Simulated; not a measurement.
Input for the program: R-CCSD(T)/def2-SVP on ClHSeTe (SMILES Cl[Te][SeH]), a point of a torsion scan. Elements past Kr take the def2 small-core potentials; no spin–orbit coupling. The run froze 28 orbitals, filled d shells among them.

Input for the program:
```yaml
crystal:
  periodic: [false, false, false]
  atoms:
    - {symbol: Cl, position_ang: [1.98894662, -0.83551236, 0.29054085]}
    - {symbol: Te, position_ang: [0.91057176, 1.16810684, -0.23135700]}
    - {symbol: Se, position_ang: [-1.43680834, 0.45143540, 0.34252855]}
    - {symbol: H, position_ang: [-1.05988932, -0.47854836, 1.37443271]}
basis:
  gaussian:
    orbitals: def2-SVP
magnetization: {spin_polarized: false}
correlation: {method: ccsd_t, electrons: outside_noble_gas}
scf: {lower_state_search: off}
```

Program output:

```
WARN dft: RAYON_NUM_THREADS=1 ignored (pool sized by the plan → 1); use --threads N
Functional definition: HF
these checks for a lower state are left out or cut short: stability, starts, cluster_reference, orbital_swaps, neighbouring_geometries, increment
integrals: 0.07 GiB planned
851 factors; integrals over basis functions are off by at most 1.1e-3 eV
mean field: 0.30 GiB planned
mean field evaluation 1: about -85075.2706 eV, gradient 1.5e1 eV
mean field evaluation 2: about -85075.3417 eV, gradient 1.5e1 eV
mean field evaluation 4: about -85076.1880 eV, gradient 1.5e0 eV
mean field evaluation 8: about -85076.2021 eV, gradient 1.9e-4 eV
mean field -85076.20205934 eV, -3126.4927589600 hartree, gradient 2.3e-6 eV, S^2 0.000000; 0 other end points of the search recorded, 0 dependent functions left out
28 core orbitals not correlated
reference -85076.20205934 eV, -3126.4927589600 hartree; 10, 10 occupied and 43, 43 virtual orbitals, 851 factors
second order -9.36384003 eV of doubles, -0.00000000 eV of singles
coupled cluster: 0.13 GiB planned
cycle   1  -10.06890296 eV  change   -7.1e-1 eV  update   7.6e-2
cycle   2  -10.34133771 eV  change   -2.7e-1 eV  update   2.5e-2
cycle   3  -10.38169670 eV  change   -4.0e-2 eV  update   1.1e-2
cycle   4  -10.37977781 eV  change    1.9e-3 eV  update   3.6e-3
cycle   5  -10.37920616 eV  change    5.7e-4 eV  update   1.8e-3
cycle   6  -10.37894015 eV  change    2.7e-4 eV  update   9.0e-4
cycle   7  -10.37898805 eV  change   -4.8e-5 eV  update   4.5e-4
cycle   8  -10.37909165 eV  change   -1.0e-4 eV  update   2.1e-4
cycle   9  -10.37907227 eV  change    1.9e-5 eV  update   8.9e-5
cycle  10  -10.37906311 eV  change    9.2e-6 eV  update   3.7e-5
cycle  11  -10.37907186 eV  change   -8.7e-6 eV  update   1.6e-5
perturbative correction -0.29276052 eV, -0.0107587506 hartree
Total energy: -85086.87389172 eV, -3126.8849415661 hartree
Checks for a lower state left out: stability, starts, cluster_reference, orbital_swaps, neighbouring_geometries, increment
```

The run converged.

Cost: about 2.7 core-seconds (a rough figure).
